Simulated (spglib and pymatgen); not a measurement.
```
CELL_PARAMETERS angstrom
      0.00000     6.25741     6.25741
      6.25741     0.00000     6.25741
      6.25741     6.25741     0.00000
ATOMIC_POSITIONS crystal
  Cs 0.75000 0.75000 0.75000
  Cs 0.25000 0.25000 0.25000
  Na 0.50000 0.50000 0.50000
  Bi 0.00000 0.00000 0.00000
  I  0.75335 0.24665 0.24665
  I  0.24665 0.75335 0.75335
  I  0.24665 0.75335 0.24665
  I  0.75335 0.24665 0.75335
  I  0.24665 0.24665 0.75335
  I  0.75335 0.75335 0.24665
```

**Question.** Give it as an XYZ file.

**Answer.** 
```xyz
10
Lattice="0.0000 6.2574 6.2574 6.2574 0.0000 6.2574 6.2574 6.2574 0.0000" Properties=species:S:1:pos:R:3 pbc="T T T"
Cs     9.3861     9.3861     9.3861
Cs     3.1287     3.1287     3.1287
Na     6.2574     6.2574     6.2574
Bi     0.0000     0.0000     0.0000
I      3.0868     6.2574     6.2574
I      9.4280     6.2574     6.2574
I      6.2574     3.0868     6.2574
I      6.2574     9.4280     6.2574
I      6.2574     6.2574     3.0868
I      6.2574     6.2574     9.4280
```

Structure: Materials Project mp-1112659, relaxed with DFT. (spglib and pymatgen; tolerance 0.01 Å.)
